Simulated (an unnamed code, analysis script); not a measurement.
Entries from a set of simulations; values are calculated unless marked as measured.

**BaCoSO: non-collinear orders**

Symmetry: Cmcm, No. 63, orthorhombic system. Conventional cell: a = 4.035 Å, b = 12.914 Å, c = 6.180 Å, α = 90.00°, β = 90.00°, γ = 90.00°. Ba has 4 O at 2.93 Å and 5 S at 3.24 to 3.93 Å and 7 Co at 3.36 to 3.77 Å nearest. Nearest to Co lie 2 O at 1.97 Å and 2 S at 2.37 Å. Nearest to S lie 2 Co at 2.37 Å and 5 Ba at 3.24 to 3.93 Å. Nearest to O lie 2 Co at 1.97 Å and 4 Ba at 2.93 Å. Farther neighbours and most contacts between anions are not listed.

| Property | Result |
| --- | --- |
| method | PBE with U = 3.5 eV on Co d, PAW set soft_2; spinors, patterns of moment directions started one by one (and 2 further levels or steps) |
| program | unnamed code and analysis script 1 |
| settings of one run | cutoff 350 eV, 3×3×3 k-mesh, Fermi-Dirac occupations, smearing width 0.05 eV, patterns started 7 |
| notes | In doubt: warnings of the run leave room for a lower electronic state (unnamed code, analysis script), so energies may not be the lowest and differences between runs may mislead. The program’s warnings: cutoff below recommended, magnetic order settling ended and other magnetic order. Without spin–orbit coupling only the angles between moments count. Only the listed patterns were tried. |
| lowest state found | antiferromagnetic |
| mean cosine between nearest magnetic neighbours there | -1.0 |
| net moment of the lowest state | 0 μB a cell |
| mean moment in the lowest state | 2.33 μB |

The lowest state found is antiferromagnetic, reached from the start «ferro»; all converged starts end on it. 3 starts left the typed angles, so their energies belong to the state reached.

Wall times in the study that this comes from, which may hold more runs than are used here (unnamed code, SCF, BaCoSO, 16 atoms, k-mesh 3×3×3, cutoff 350 eV), on shared hosts:

| level | hardware | runs | wall time |
| --- | --- | --- | --- |
| PBE+U, spin-polarised | 4 threads of Arm Neoverse V2 | 1 | 59 s |
| PBE+U, noncollinear | 2 threads of Arm Neoverse V2 | 4 | 4.6 to 20 min each |

[Hosts, paths, dates, database ids (printed as entryN), source tags and the programs' standing remarks are cut or masked in the printed files.]
